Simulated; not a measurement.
Input (B3LYP-D3(BJ)/def2-TZVP):

Input for the program:
```yaml
crystal:
  periodic: [false, false, false]
  atoms:
    - {symbol: C, position_ang: [-0.47405395, 1.39894466, -0.52796361]}
    - {symbol: C, position_ang: [-0.38599760, -0.11682684, -0.36366009]}
    - {symbol: C, position_ang: [-1.69857906, -0.70324892, 0.15235700]}
    - {symbol: C, position_ang: [0.77242340, -0.49729897, 0.55823938]}
    - {symbol: N, position_ang: [2.04993320, -0.10331456, 0.03528619]}
    - {symbol: H, position_ang: [0.47302132, 1.80536197, -0.88334974]}
    - {symbol: H, position_ang: [-0.71205540, 1.87670751, 0.42747603]}
    - {symbol: H, position_ang: [-1.25512898, 1.67197360, -1.24004050]}
    - {symbol: H, position_ang: [-0.16764896, -0.55589574, -1.34301878]}
    - {symbol: H, position_ang: [-1.64837683, -1.79156365, 0.23414033]}
    - {symbol: H, position_ang: [-2.52648541, -0.45563346, -0.51416390]}
    - {symbol: H, position_ang: [-1.94133398, -0.30465751, 1.14173879]}
    - {symbol: H, position_ang: [0.77057344, -1.58650621, 0.73666695]}
    - {symbol: H, position_ang: [0.61509119, -0.05136855, 1.55677763]}
    - {symbol: H, position_ang: [2.76005442, -0.37463558, 0.72293372]}
basis:
  gaussian:
    orbitals: def2-TZVP
hamiltonian:
  xc: b3lyp
  dispersion: d3bj
magnetization: {spin_polarized: true, initial_magnetization: 1}
phonons: {temperatures: {t_min: 298.15, t_max: 298.15, t_step: 100}}
```

Output:

```
Functional definition: B3LYP
integrals: 0.13 GiB planned
1315 factors; their error is unknown
0.32 GiB of the device are held for the grids
1.19 GiB of device memory are held for the factors and their scratch space
mean field: 1.30 GiB planned
mean field evaluation 1: about -5788.4014 eV, gradient 5.4e1 eV
mean field evaluation 2: about -5777.1845 eV, gradient 7.1e1 eV
mean field evaluation 4: about -5802.0809 eV, gradient 3.6e0 eV
mean field evaluation 8: about -5802.1349 eV, gradient 6.0e-2 eV
mean field evaluation 16: about -5802.0998 eV, gradient 7.4e-4 eV
mean field -5802.09975658 eV, -213.2232332498 hartree, gradient 1.5e-5 eV, S^2 0.753871; 0 other end points of the search recorded, 0 dependent functions left out
the calculation of the forces begins
reference -5802.10004590 eV, -213.2232438821 hartree; 21, 20 occupied and 194, 195 virtual orbitals, 1315 factors
these checks for a lower state are left out or cut short: stability, starts, cluster_reference, orbital_swaps, neighbouring_geometries, increment
integrals: 0.13 GiB planned
1315 factors; their error is unknown
0.32 GiB of the device are held for the grids
1.19 GiB of device memory are held for the factors and their scratch space
mean field: 1.30 GiB planned
mean field -5802.09956716 eV, -213.2232262888 hartree, gradient 2.0e-6 eV, S^2 0.753871; 0 other end points of the search recorded, 0 dependent functions left out
the calculation of the forces begins
reference -5802.09985648 eV, -213.2232369211 hartree; 21, 20 occupied and 194, 195 virtual orbitals, 1315 factors
these checks for a lower state are left out or cut short: stability, starts, cluster_reference, orbital_swaps, neighbouring_geometries, increment
integrals: 0.13 GiB planned
1315 factors; their error is unknown
0.32 GiB of the device are held for the grids
1.19 GiB of device memory are held for the factors and their scratch space
mean field: 1.30 GiB planned
mean field evaluation 32: about -5802.0990 eV, gradient 4.6e-1 eV
mean field -5802.09959536 eV, -213.2232273251 hartree, gradient 2.0e-6 eV, S^2 0.753871; 0 other end points of the search recorded, 0 dependent functions left out
the calculation of the forces begins
reference -5802.09988467 eV, -213.2232379572 hartree; 21, 20 occupied and 194, 195 virtual orbitals, 1315 factors
these checks for a lower state are left out or cut short: stability, starts, cluster_reference, orbital_swaps, neighbouring_geometries, increment
integrals: 0.13 GiB planned
1315 factors; their error is unknown
0.32 GiB of the device are held for the grids
1.19 GiB of device memory are held for the factors and their scratch space
mean field: 1.30 GiB planned
mean field -5802.09967596 eV, -213.2232302872 hartree, gradient 2.0e-6 eV, S^2 0.753871; 0 other end points of the search recorded, 0 dependent functions left out
the calculation of the forces begins
reference -5802.09996525 eV, -213.2232409182 hartree; 21, 20 occupied and 194, 195 virtual orbitals, 1315 factors
these checks for a lower state are left out or cut short: stability, starts, cluster_reference, orbital_swaps, neighbouring_geometries, increment
integrals: 0.13 GiB planned
1315 factors; their error is unknown
0.32 GiB of the device are held for the grids
1.19 GiB of device memory are held for the factors and their scratch space
mean field: 1.30 GiB planned
mean field -5802.09955793 eV, -213.2232259497 hartree, gradient 2.0e-6 eV, S^2 0.753870; 0 other end points of the search recorded, 0 dependent functions left out
[...]
mean field -5802.09971615 eV, -213.2232317641 hartree, gradient 2.1e-6 eV, S^2 0.753872; 0 other end points of the search recorded, 0 dependent functions left out
the calculation of the forces begins
reference -5802.10000548 eV, -213.2232423967 hartree; 21, 20 occupied and 194, 195 virtual orbitals, 1315 factors
these checks for a lower state are left out or cut short: stability, starts, cluster_reference, orbital_swaps, neighbouring_geometries, increment
integrals: 0.13 GiB planned
1315 factors; their error is unknown
0.32 GiB of the device are held for the grids
1.19 GiB of device memory are held for the factors and their scratch space
mean field: 1.30 GiB planned
mean field -5802.09972447 eV, -213.2232320700 hartree, gradient 2.0e-6 eV, S^2 0.753871; 0 other end points of the search recorded, 0 dependent functions left out
the calculation of the forces begins
reference -5802.10001379 eV, -213.2232427021 hartree; 21, 20 occupied and 194, 195 virtual orbitals, 1315 factors
these checks for a lower state are left out or cut short: stability, starts, cluster_reference, orbital_swaps, neighbouring_geometries, increment
integrals: 0.13 GiB planned
1315 factors; their error is unknown
0.32 GiB of the device are held for the grids
1.19 GiB of device memory are held for the factors and their scratch space
mean field: 1.30 GiB planned
mean field -5802.09973575 eV, -213.2232324842 hartree, gradient 2.0e-6 eV, S^2 0.753871; 0 other end points of the search recorded, 0 dependent functions left out
the calculation of the forces begins
reference -5802.10002507 eV, -213.2232431165 hartree; 21, 20 occupied and 194, 195 virtual orbitals, 1315 factors
these checks for a lower state are left out or cut short: stability, starts, cluster_reference, orbital_swaps, neighbouring_geometries, increment
integrals: 0.13 GiB planned
1315 factors; their error is unknown
0.32 GiB of the device are held for the grids
1.19 GiB of device memory are held for the factors and their scratch space
mean field: 1.30 GiB planned
mean field -5802.09971202 eV, -213.2232316122 hartree, gradient 2.0e-6 eV, S^2 0.753876; 0 other end points of the search recorded, 0 dependent functions left out
the calculation of the forces begins
reference -5802.10000137 eV, -213.2232422457 hartree; 21, 20 occupied and 194, 195 virtual orbitals, 1315 factors
these checks for a lower state are left out or cut short: stability, starts, cluster_reference, orbital_swaps, neighbouring_geometries, increment
integrals: 0.13 GiB planned
1315 factors; their error is unknown
0.32 GiB of the device are held for the grids
1.19 GiB of device memory are held for the factors and their scratch space
mean field: 1.30 GiB planned
mean field evaluation 608: about -5802.0996 eV, gradient 6.7e-3 eV
mean field -5802.09964661 eV, -213.2232292084 hartree, gradient 2.0e-6 eV, S^2 0.753866; 0 other end points of the search recorded, 0 dependent functions left out
the calculation of the forces begins
reference -5802.09993589 eV, -213.2232398393 hartree; 21, 20 occupied and 194, 195 virtual orbitals, 1315 factors
these checks for a lower state are left out or cut short: stability, starts, cluster_reference, orbital_swaps, neighbouring_geometries, increment
integrals: 0.13 GiB planned
1315 factors; their error is unknown
0.32 GiB of the device are held for the grids
1.19 GiB of device memory are held for the factors and their scratch space
mean field: 1.30 GiB planned
mean field -5802.09971744 eV, -213.2232318114 hartree, gradient 2.0e-6 eV, S^2 0.753875; 0 other end points of the search recorded, 0 dependent functions left out
the calculation of the forces begins
reference -5802.10000680 eV, -213.2232424451 hartree; 21, 20 occupied and 194, 195 virtual orbitals, 1315 factors
these checks for a lower state are left out or cut short: stability, starts, cluster_reference, orbital_swaps, neighbouring_geometries, increment
integrals: 0.13 GiB planned
1315 factors; their error is unknown
0.32 GiB of the device are held for the grids
1.19 GiB of device memory are held for the factors and their scratch space
mean field: 1.30 GiB planned
mean field -5802.09965554 eV, -213.2232295366 hartree, gradient 2.0e-6 eV, S^2 0.753866; 0 other end points of the search recorded, 0 dependent functions left out
the calculation of the forces begins
reference -5802.09994481 eV, -213.2232401673 hartree; 21, 20 occupied and 194, 195 virtual orbitals, 1315 factors
these checks for a lower state are left out or cut short: stability, starts, cluster_reference, orbital_swaps, neighbouring_geometries, increment
integrals: 0.13 GiB planned
1315 factors; their error is unknown
0.32 GiB of the device are held for the grids
1.19 GiB of device memory are held for the factors and their scratch space
mean field: 1.30 GiB planned
mean field -5802.09974093 eV, -213.2232326748 hartree, gradient 2.1e-6 eV, S^2 0.753869; 0 other end points of the search recorded, 0 dependent functions left out
the calculation of the forces begins
reference -5802.10003025 eV, -213.2232433069 hartree; 21, 20 occupied and 194, 195 virtual orbitals, 1315 factors
these checks for a lower state are left out or cut short: stability, starts, cluster_reference, orbital_swaps, neighbouring_geometries, increment
integrals: 0.13 GiB planned
1315 factors; their error is unknown
0.32 GiB of the device are held for the grids
1.19 GiB of device memory are held for the factors and their scratch space
mean field: 1.30 GiB planned
mean field -5802.09974988 eV, -213.2232330037 hartree, gradient 1.9e-6 eV, S^2 0.753872; 0 other end points of the search recorded, 0 dependent functions left out
the calculation of the forces begins
reference -5802.10003920 eV, -213.2232436360 hartree; 21, 20 occupied and 194, 195 virtual orbitals, 1315 factors
these checks for a lower state are left out or cut short: stability, starts, cluster_reference, orbital_swaps, neighbouring_geometries, increment
integrals: 0.13 GiB planned
1315 factors; their error is unknown
0.32 GiB of the device are held for the grids
1.19 GiB of device memory are held for the factors and their scratch space
mean field: 1.30 GiB planned
mean field evaluation 640: about -5802.1349 eV, gradient 5.0e-4 eV
mean field -5802.09970527 eV, -213.2232313644 hartree, gradient 2.1e-6 eV, S^2 0.753875; 0 other end points of the search recorded, 0 dependent functions left out
the calculation of the forces begins
reference -5802.09999460 eV, -213.2232419970 hartree; 21, 20 occupied and 194, 195 virtual orbitals, 1315 factors
these checks for a lower state are left out or cut short: stability, starts, cluster_reference, orbital_swaps, neighbouring_geometries, increment
integrals: 0.13 GiB planned
1315 factors; their error is unknown
0.32 GiB of the device are held for the grids
1.19 GiB of device memory are held for the factors and their scratch space
mean field: 1.30 GiB planned
mean field -5802.09968992 eV, -213.2232308000 hartree, gradient 2.0e-6 eV, S^2 0.753866; 0 other end points of the search recorded, 0 dependent functions left out
the calculation of the forces begins
reference -5802.09997923 eV, -213.2232414319 hartree; 21, 20 occupied and 194, 195 virtual orbitals, 1315 factors
Total energy: -5802.59740555 eV, -213.2415215122 hartree
Atom 0 at    -0.474054     1.398945    -0.527964 Å, force     0.000085    -0.000029    -0.000080 eV/Å
Atom 1 at    -0.385998    -0.116827    -0.363660 Å, force     0.000274    -0.000048    -0.000196 eV/Å
Atom 2 at    -1.698579    -0.703249     0.152357 Å, force     0.000012    -0.000029     0.000022 eV/Å
Atom 3 at     0.772423    -0.497299     0.558239 Å, force    -0.000014    -0.000261     0.000048 eV/Å
Atom 4 at     2.049933    -0.103315     0.035286 Å, force    -0.000128     0.000171    -0.000223 eV/Å
Atom 5 at     0.473021     1.805362    -0.883350 Å, force    -0.000004     0.000026     0.000084 eV/Å
Atom 6 at    -0.712055     1.876708     0.427476 Å, force     0.000036     0.000053     0.000120 eV/Å
Atom 7 at    -1.255129     1.671974    -1.240041 Å, force    -0.000089     0.000007    -0.000091 eV/Å
Atom 8 at    -0.167649    -0.555896    -1.343019 Å, force     0.000039     0.000062     0.000179 eV/Å
Atom 9 at    -1.648377    -1.791564     0.234140 Å, force     0.000042     0.000049    -0.000009 eV/Å
Atom 10 at    -2.526485    -0.455633    -0.514164 Å, force    -0.000176    -0.000057    -0.000124 eV/Å
Atom 11 at    -1.941334    -0.304658     1.141739 Å, force     0.000032     0.000043     0.000083 eV/Å
Atom 12 at     0.770573    -1.586506     0.736667 Å, force    -0.000087     0.000104     0.000138 eV/Å
Atom 13 at     0.615091    -0.051369     1.556778 Å, force     0.000017    -0.000065     0.000050 eV/Å
Atom 14 at     2.760054    -0.374636     0.722934 Å, force    -0.000038    -0.000026    -0.000001 eV/Å
Dipole moment:    -0.098077    -0.177223     0.288261 e Å
Vibrations: 129.18 224.05 244.24 260.67 306.20 352.67 411.72 495.22 793.56 830.14 932.44 938.77 972.31 1052.89 1072.44 1100.93 1192.44 1227.19 1246.76 1339.74 1368.40 1399.97 1403.43 1414.04 1434.43 1489.88 1492.41 1503.50 1512.46 2910.63 2927.77 3014.44 3018.72 3025.16 3075.73 3082.33 3092.30 3108.14 3383.63 cm⁻¹, zero-point energy 3.643954 eV
```

It need not be the lowest isomer of its formula.
